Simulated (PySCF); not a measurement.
Gas-phase reaction: 2 TiCl₃OH + 2 ClO = 2 TiCl₄ + 2 O₂ + H₂

Computed with PySCF and rigid-rotor harmonic-oscillator thermochemistry at 1 bar. † marks an energy on the PBE0/def2-TZVP geometry and frequencies; other levels use their own. Open shells (unrestricted): ClO (multiplicity 2), O₂ (multiplicity 3); the rest are closed-shell singlets. Spin-orbit splitting is ignored; it lowers the true energy and changes the entropy of ClO. B3LYP is the form with VWN-RPA correlation. TiCl₃OH: computed as isolated molecules; such fragments, hydroxides, amides, oligomers or adducts are transient or little studied in the gas.

```tsv
level	ΔH°(298 K), kJ
B3LYP/def2-TZVP†	…
BLYP/def2-TZVP†	…
M06-2X/def2-TZVP†	…
PBE/def2-SVP	-36
PBE/def2-TZVP†	35
PBE0/def2-QZVP†	51
PBE0/def2-SVP†	…
PBE0/def2-TZVP	36
ωB97X-V/def2-TZVP†	39
```

Problem. Complete the blanks.

Solution. 
- B3LYP/def2-TZVP†, ΔH°(298 K), kJ: 46
- BLYP/def2-TZVP†, ΔH°(298 K), kJ: 39
- M06-2X/def2-TZVP†, ΔH°(298 K), kJ: 53
- PBE0/def2-SVP†, ΔH°(298 K), kJ: -30
